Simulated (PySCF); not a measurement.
Gas-phase reaction: 2 BBr₃ + F₂ ⇌ 3 Br₂ + 2 BF

Computed with PySCF and rigid-rotor harmonic-oscillator thermochemistry at 1 bar. † marks an energy on the PBE0/def2-TZVP geometry and frequencies; other levels use their own. MP2 and CCSD(T) freeze the core. All species are closed-shell singlets. B3LYP is the form with VWN-RPA correlation. Br: all electrons, no relativistic terms. MP2 isn't extrapolated to the basis-set limit; its ΔH°(298 K) is 418.8 kJ in def2-SVP and 383.1 kJ in def2-TZVPP. CCSD(T) isn't extrapolated to the basis-set limit; its ΔH°(298 K) is 348.7 kJ in def2-SVP and 313.9 kJ in def2-TZVPP. The harmonic model lacks anharmonicity and excited electronic states, which grow with temperature; levels with a mode under 35 cm⁻¹ are left out.

| level | ΔE electronic, kJ | ΔH°(298 K), kJ | ΔS°(298 K), J/K | ΔG°(2000 K), kJ |
|---|---|---|---|---|
| B3LYP/def2-TZVP† | 269 | 260 | 286 | -289 |
| CCSD(T)/def2-SVP† | 358 | 349 | 286 | -200 |
| CCSD(T)/def2-TZVPP† | 323 | 314 | 286 | -235 |
| HF/def2-TZVP† | 180 | 171 | 286 | -377 |
| M06-2X/def2-TZVP† | 291 | 282 | 286 | -267 |
| MP2/def2-SVP† | 428 | 419 | 286 | -130 |
| PBE/def2-SVP | 412 | 404 | 286 | -146 |
| PBE0/def2-SVP† | 419 | 410 | 286 | -139 |
| ωB97M-V/def2-TZVP† | 304 | 295 | 286 | -254 |
ΔH° is lowest at HF/def2-TZVP† and highest at MP2/def2-SVP†. No reference value is set beside these.
